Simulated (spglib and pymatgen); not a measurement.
# CeIr3 in R-3m

```cif
data_Ce9Ir27
_chemical_formula_sum 'Ce9 Ir27'
_space_group_name_H-M_alt 'R-3m :H'
_space_group_IT_number 166
_space_group_name_Hall '-R 3 2"'
_cell_length_a 5.29768
_cell_length_b 5.29768
_cell_length_c 26.44936
_cell_angle_alpha 90.000
_cell_angle_beta 90.000
_cell_angle_gamma 120.000
loop_
_atom_site_label
_atom_site_type_symbol
_atom_site_symmetry_multiplicity
_atom_site_Wyckoff_symbol
_atom_site_fract_x
_atom_site_fract_y
_atom_site_fract_z
_atom_site_occupancy
Ce1 Ce 3 a 0.00000 0.00000 0.00000 1
Ce2 Ce 6 c 0.00000 0.00000 0.13844 1
Ir1 Ir 3 b 0.00000 0.00000 0.50000 1
Ir2 Ir 6 c 0.00000 0.00000 0.33326 1
Ir3 Ir 18 h 0.50044 0.00088 0.08234 1
```

### Question
Describe the stacking of atomic layers parallel to (012) and the surface mesh of an ideal cut.

### Answer
Surface mesh 5.298 Å × 9.332 Å, angle 90.0°, area 49.44 Å². The stacking repeats (up to a lateral shift) every 4.334 Å. Layers (atoms within 0.1 Å grouped), per mesh:

```tsv
layer	height (Å)	atoms	gap to next (Å)
1	0.00	Ir3	0.25
2	0.26	Ce	0.48
3	0.74	Ir	0.72
4	1.46	Ir Ce	0.72
5	2.17	Ir	0.48
6	2.66	Ce	0.25
7	2.91	Ir3	1.43
```

Structure: Materials Project mp-31100, relaxed with DFT. By spglib and pymatgen, symprec 0.01 Å.
